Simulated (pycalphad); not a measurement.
An equivalent pycalphad script:

```python
from pycalphad import Database, equilibrium, calculate, variables as v
import numpy as np
db = Database('COST507.tdb')
comps = ['TI', 'TA', 'VA']
phases = ['BCC_A2', 'HCP_A3', 'LIQUID']
eq = equilibrium(db, comps, phases, {v.X('TA'): 0.0139, v.T: np.arange(2850, 499, -75), v.P: 101325, v.N: 1}, output=['HM', 'SM'])
```

CALPHAD calculation (pycalphad, COST 507 light-alloy database (1999)), 1 atm. The data set is of 1999 and partly superseded. Amounts are mole fractions of atoms. Diffusion is slow at the low end, where real alloys seldom reach equilibrium.

Results at three of the temperatures:

```
T = 2175.00 K, P = 101325 Pa, N = 1 mol of atoms
G = -145065 J/mol, H = 80977 J/mol, S = 103.93 J/(mol K)  (SER reference)
chemical potentials (J/mol): Ti -144094, Ta -214008
phase             fraction      x(Ti)      x(Ta)
LIQUID              1.0000     0.9861     0.0139
```

```
T = 1725.00 K, P = 101325 Pa, N = 1 mol of atoms
G = -102177 J/mol, H = 48086 J/mol, S = 87.11 J/(mol K)  (SER reference)
chemical potentials (J/mol): Ti -101340, Ta -161524
phase             fraction      x(Ti)      x(Ta)
BCC_A2              1.0000     0.9861     0.0139
```

```
T = 750.00 K, P = 101325 Pa, N = 1 mol of atoms
G = -29779 J/mol, H = 12998 J/mol, S = 57.04 J/(mol K)  (SER reference)
chemical potentials (J/mol): Ti -29608, Ta -41904
phase             fraction      x(Ti)      x(Ta)
HCP_A3              1.0000     0.9861     0.0139
```

Changes of the phase set, refined by bisection:

| T (K) | phases above | phases below |
|---|---|---|
| 1959.0 | LIQUID | BCC_A2 + LIQUID |
| 1952.4 | BCC_A2 + LIQUID | BCC_A2 |
| 1133.5 | BCC_A2 | BCC_A2 + HCP_A3 |
| 1094.3 | BCC_A2 + HCP_A3 | HCP_A3 |
| 630.1 | HCP_A3 | BCC_A2 + HCP_A3 |

BCC_A2 is bcc; HCP_A3 is hcp.
